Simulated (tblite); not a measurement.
H4O4Zr, charge -1, doublet, geometry from GFN2-xTB (such geometries of metal compounds can be far from the true shape) (the multiplicity is a formal guess); GFN1-xTB run with tblite.

Input for tblite:
```
$ tblite run mol.xyz --method gfn1 --charge -1 --spin 1 --spin-polarized --json tblite.json --no-restart

# file mol.xyz
9

Zr    -0.00000000     0.00000000     0.00000000
O      1.83847888     0.16138892    -0.69270005
H      2.16155691     0.97998391    -0.27283037
O      0.50617592     0.27569578     1.88511594
H      1.24883867    -0.34422648     2.00724769
O     -1.09156123     1.08410997    -1.23251126
H     -1.29839809     0.45934926    -1.95199739
O     -1.25309357    -1.52119466     0.04009537
H     -2.11199749    -1.09510669     0.21758008
```

The log (banner, timings and long lists left out):

```
xTB calculator
 | screened Coulomb repulsion
 | Coulomb electrostatics
 |  * isotropic Klopman-Ohno-Mataga-Nishimoto electrostatics
 |  * onsite third-order electrostatics
 | DFT-D3(BJ) dispersion correction
 | Interactions (1)
 | [1] spin polarization

halogen bonding energy    0.0000000000000E+00 Eh
repulsion energy          9.7069751481401E-02 Eh
dispersion energy        -2.3609445368758E-03 Eh
interaction energy        0.0000000000000E+00 Eh
number of electrons       3.3000000000000E+01 e
integral cutoff           4.0000000000000E+01 bohr

------------------------------------------------------------
  cycle        total energy    energy error   density error
------------------------------------------------------------
      1     -22.35057617789  -2.2445285E+01   6.4259064E-01
      2     -22.69063564284  -3.4005946E-01   3.2103587E-01
      3     -22.68996507408   6.7056876E-04   1.4293034E-01
      4     -22.69509364847  -5.1285744E-03   1.2316553E-01
      5     -22.72738374356  -3.2290095E-02   4.0540261E-02
      6     -22.73167344133  -4.2896978E-03   8.8094736E-03
      7     -22.73187363561  -2.0019428E-04   1.1002144E-03
      8     -22.73187047763   3.1579772E-06   1.2232464E-03
      9     -22.73187315091  -2.6732768E-06   6.1265358E-04
     10     -22.73187407757  -9.2666702E-07   1.2934901E-04
     11     -22.73187411062  -3.3047865E-08   6.3244481E-05
     12     -22.73187412109  -1.0470405E-08   2.9198826E-06
------------------------------------------------------------

electronic energy        -2.2826582928036E+01 Eh
total energy             -2.2731874121091E+01 Eh

Post processing:
 | Mayer-Wiberg bond orders

[Info] JSON dump of results written to 'tblite.json'
```
